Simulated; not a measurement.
Input (B3LYP-D3(BJ)/def2-TZVP):

Input for the program:
```yaml
crystal:
  periodic: [false, false, false]
  atoms:
    - {symbol: C, position_ang: [-0.74703587, -0.21754198, -0.15864516]}
    - {symbol: C, position_ang: [0.72708280, 0.08908278, 0.05635492]}
    - {symbol: F, position_ang: [1.08478165, 1.27697541, -0.43354645]}
    - {symbol: F, position_ang: [1.48671569, -0.82923315, -0.56586776]}
    - {symbol: F, position_ang: [1.07749321, 0.06732693, 1.34315996]}
    - {symbol: Cl, position_ang: [-1.74196821, 0.99907830, 0.67472022]}
    - {symbol: H, position_ang: [-0.96887073, -1.20183903, 0.25455306]}
    - {symbol: H, position_ang: [-0.96490399, -0.18384371, -1.22639056]}
basis:
  gaussian:
    orbitals: def2-TZVP
hamiltonian:
  xc: b3lyp
  dispersion: d3bj
relax: {f_tol: 0.002, max_steps: 150}
```

End of the output:

```
mean field: 1.19 GiB planned
mean field evaluation 64: about -22785.3671 eV, gradient 8.8e-1 eV
mean field -22785.41025897 eV, -837.3483825114 hartree, gradient 1.1e-5 eV, S^2 0.000000; 1 other end points of the search recorded, 0 dependent functions left out
the calculation of the forces begins
reference -22785.41046921 eV, -837.3483902375 hartree; 29, 29 occupied and 175, 175 virtual orbitals, 1179 factors
Total energy: -22785.67022313 eV, -837.3579360179 hartree
Atom 0 at    -0.737016    -0.204846    -0.149446 Å, force     0.000365     0.000240     0.000060 eV/Å
Atom 1 at     0.735069     0.092315     0.058588 Å, force     0.000133    -0.000539    -0.000399 eV/Å
Atom 2 at     1.090667     1.285541    -0.437825 Å, force     0.000053     0.000195     0.000033 eV/Å
Atom 3 at     1.459914    -0.850099    -0.583507 Å, force    -0.000359     0.000362     0.000260 eV/Å
Atom 4 at     1.084855     0.061509     1.352170 Å, force    -0.000012    -0.000077     0.000026 eV/Å
Atom 5 at    -1.778587     0.988104     0.663430 Å, force    -0.000389     0.000602     0.000345 eV/Å
Atom 6 at    -0.953181    -1.189480     0.255924 Å, force     0.000129    -0.000620     0.000203 eV/Å
Atom 7 at    -0.948428    -0.183039    -1.214995 Å, force     0.000081    -0.000162    -0.000528 eV/Å
Dipole moment:    -0.228152    -0.272628    -0.187251 e Å
```
